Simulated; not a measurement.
The lowest singlet and triplet of C2H2 (SMILES [C]=C); geometries from B3LYP-D3(BJ)/def2-TZVP, each state relaxed from the structure named, with no frequency check.
Singlet (charge 0, multiplicity 1):
```xyz
4

C      0.816    -0.009     0.000
C     -0.474     0.005     0.000
H     -1.015     0.949    -0.001
H     -1.036    -0.926     0.001
```
Triplet (charge 0, multiplicity 3):
```xyz
4

C      0.829    -0.009     0.000
C     -0.480     0.005     0.000
H     -1.036     0.945    -0.001
H     -1.057    -0.921     0.000
```

A positive gap puts the triplet lower; no zero-point energy. U- takes an unrestricted singlet (broken symmetry where lower, unprojected). The triplet is unrestricted in single-reference levels. Active spaces average the two states.

Correlated levels freeze the cores.

Run with an electronic-structure code. Values without a source in brackets are computed.

```csv
level,"gap E(singlet) − E(triplet), adiabatic (kcal/mol)"
U-B3LYP/def2-TZVPP,-47.46
U-wB97M-V/def2-TZVPP,-52.41
U-SCS-MP2/cc-pVDZ (spin-contaminated),-48.61
U-CCSD/cc-pVQZ (spin-contaminated),-45.25
U-CCSD(T)/cc-pVDZ (spin-contaminated),…
"SA-CASSCF(4,4)/cc-pVQZ",…
"FIC-NEVPT4(SD) on SA-CASSCF(4,4)/cc-pVQZ",-47.00
"FIC-MRCISD+Q on SA-CASSCF(4,4)/cc-pVTZ",-45.79
"FIC-MRCISD+Q on SA-CASSCF(4,4)/cc-pVQZ",-46.70
```

Problem. Some entries are withheld; supply them.

Solution. 
- U-CCSD(T)/cc-pVDZ (spin-contaminated), gap E(singlet) − E(triplet), adiabatic (kcal/mol): -42.36
- SA-CASSCF(4,4)/cc-pVQZ, gap E(singlet) − E(triplet), adiabatic (kcal/mol): -36.41

Doubts at one or more of the structures used: T1 above 0.05 (U-CCSD/cc-pVQZ (spin-contaminated), U-CCSD(T)/cc-pVDZ (spin-contaminated)).
